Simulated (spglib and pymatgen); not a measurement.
# Zr$_{3}$Au in Pm-3n

Space group Pm-3n (No. 223); a = b = c = 5.508 Å, α = β = γ = 90.00°

```json
[
 {"atom": "Zr", "site": "6c", "symmetry": "-4m.2", "x": "0.0000", "y": "0.5000", "z": "0.2500"},
 {"atom": "Au", "site": "2a", "symmetry": "m-3.", "x": "0.0000", "y": "0.0000", "z": "0.0000"}
]
```

In the conventional cell, repeated periodically, the Au atom at (0.0000, 0.0000, 0.0000) of the first cell is removed; no atom relaxes.

Question: Give the symmetry of the changed crystal and its independent sites.

Answer: Cubic, point group m-3 (order 24, from 48), Pearson symbol cP7. Geometry alone; nothing is said of energy. Sites in one of the equivalent settings:

Space group Pm-3 (No. 200); a = b = c = 5.5080 Å, α = β = γ = 90.00°

```tsv
atom	site	symmetry	x	y	z
Zr	6f	mm2..	0.0000	0.5000	0.2500
Au	1b	m-3.	0.5000	0.5000	0.5000
```

Coordinates from mp-11263 of the Materials Project (computed, not measured). Worked out with spglib and pymatgen to 0.01 Å.
